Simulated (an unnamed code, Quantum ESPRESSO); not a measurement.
An unnamed-code input for a self-consistent single point of Na3BrO (P1, 5 atoms in the cell) (DFT, PBEsol, plane waves, PAW files made with PBE):

Input for the unnamed code:
```yaml
crystal:
  lattice:
    - [4.533130, 0.000000, 0.000000]
    - [0.000000, 4.533130, 0.000000]
    - [0.000000, 0.000000, 4.533130]
  atoms:
    - { symbol: Na, position: [-0.009207, 0.511039, 0.489139] }
    - { symbol: Na, position: [0.501297, 0.004357, 0.495028] }
    - { symbol: Na, position: [0.521703, 0.494196, -0.017866] }
    - { symbol: Br, position: [-0.016996, -0.011868, -0.000505] }
    - { symbol: O, position: [0.503203, 0.502276, 0.534205] }
basis:
  ecutwfc: 420.0
kpoints:
  mp_grid:
    grid: [4, 4, 4]
hamiltonian:
  xc: pbesol
  pseudopotentials:
    paw: { folder: ./paw }
    kind: paw
scf:
  occupations:
    method: fermi_dirac
    width: 0.05
output:
  forces: true
  eigenvalues: true
  stress: true
```

### Question
Translate this input to Quantum ESPRESSO.

### Answer
One input that does it (others would too):

```fortran
&CONTROL
 calculation = 'scf'
 outdir = './tmp/'
 pseudo_dir = './'
 verbosity = 'high'
 tprnfor = .true.
 tstress = .true.
/
&SYSTEM
 ibrav = 0
 celldm(1) = 8.5663741873
 nat = 5
 ntyp = 3
 ecutwfc = 40
 ecutrho = 200
 occupations = 'smearing'
 smearing = 'fermi-dirac'
 degauss = 0.0036749
/
&ELECTRONS
 conv_thr = 1e-10
 mixing_beta = 0.4
/
ATOMIC_SPECIES
Na    22.9898  na_pbesol_v1.5.uspp.F.UPF
Br    79.9040  br_pbesol_v1.4.uspp.F.UPF
O     15.9990  o_pbesol_v1.2.uspp.F.UPF
ATOMIC_POSITIONS {crystal}
Na   -0.0092070000    0.5110390000    0.4891390000
Na    0.5012970000    0.0043570000    0.4950280000
Na    0.5217030000    0.4941960000   -0.0178660000
Br   -0.0169960000   -0.0118680000   -0.0005050000
O     0.5032030000    0.5022760000    0.5342050000
K_POINTS {automatic}
4 4 4  0 0 0
CELL_PARAMETERS {alat}
   1.0000000000     0.0000000000     0.0000000000
   0.0000000000     1.0000000000     0.0000000000
   0.0000000000     0.0000000000     1.0000000000
```

Basis, cutoffs, solver keys and any potentials are the target program's own. This input uses DFT, PBEsol, plane waves, GBRV 1.5 ultrasoft (PBESOL) pseudopotentials.

The starting cell comes from a database of computed structures (which also holds hypothetical and non-ambient phases and stackings), without a prior relaxation at this level. Its atoms were displaced at random from the sites of space group no. 221.
